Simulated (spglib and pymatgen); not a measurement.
```yaml
crystal:
  lattice:
    - [-2.15496, 4.74916, 6.31219]
    - [2.15496, -4.74916, 6.31219]
    - [2.15496, 4.74916, -6.31219]
  atoms:
    - { symbol: Dy, position: [0.50000, 0.50000, 0.00000] }
    - { symbol: Dy, position: [0.80082, 0.80082, 0.00000] }
    - { symbol: Dy, position: [0.19918, 0.19918, 0.00000] }
    - { symbol: Ga, position: [0.92090, 0.63843, 0.28247] }
    - { symbol: Ga, position: [0.07910, 0.36157, 0.71753] }
    - { symbol: Ga, position: [0.35596, 0.63843, 0.71753] }
    - { symbol: Ga, position: [0.64404, 0.36157, 0.28247] }
    - { symbol: Ga, position: [0.21068, 0.84421, 0.36647] }
    - { symbol: Ga, position: [0.78932, 0.15579, 0.63353] }
    - { symbol: Ga, position: [0.47774, 0.84421, 0.63353] }
    - { symbol: Ga, position: [0.52226, 0.15579, 0.36647] }
    - { symbol: Ga, position: [0.00000, 0.50000, 0.50000] }
    - { symbol: Pd, position: [0.18332, 0.00000, 0.18332] }
    - { symbol: Pd, position: [0.81668, 0.00000, 0.81668] }
```

Q: Give the reciprocal lattice vectors (with 2π) and the volume of the Brillouin zone.

A: rows in 1/Å:
```
0.0000  0.6615  0.4977
1.4578  0.0000  0.4977
1.4578  0.6615  0.0000
```

Zone volume 0.9599 Å⁻³.

Q: Reduce the Γ-centred 12×12×12 Monkhorst–Pack mesh by symmetry and time reversal: how many points are left?

A: 280 of 1728.

Structure: Materials Project mp-1104013, relaxed with DFT. Worked out with spglib and pymatgen to 0.01 Å.
